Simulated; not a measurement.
## What each level gives and costs: Cs2NaGaCl6 (P1, 10 atoms in the cell)

Cell: a = 7.4460 Å, b = 7.4460 Å, c = 7.4460 Å, α = 60.00°, β = 60.00°, γ = 60.00°.

Program: an electronic-structure code, default PAW files made with PBE; each row names its functional.

Base settings: basis.ecutwfc = 420 eV; kpoints.mp_grid.grid = 2 2 2; hamiltonian.xc = pbe0; hamiltonian.pseudopotentials = {kind: paw} (the program's default PAW files); scf.occupations.method = fermi_dirac; scf.occupations.width = 0.01 eV.

Differences are taken from PBE0, a reference of convenience: it is no measurement, and no ranking of the functionals follows.

Core times come from one kind of shared machine and are given to one figure; runs under 30 s give none.

The starting cell comes from a database of computed structures (which also holds hypothetical and non-ambient phases and stackings), without a prior relaxation at this level. Its atoms were displaced at random from the sites of space group no. 225. The program's pressure includes its estimate of the finite-basis (Pulay) stress.

```tsv
level	gap on the mesh less reference (eV)	pressure less reference (GPa)	core time / reference (rough)
PBEsol	-2.220	-0.74	–
HSE06	-0.738	0.08	1.0
PBE0	0.000	0.00	1
```

PBEsol ran in under 30 s, against roughly 100 s for PBE0.

Keys are those of the program.
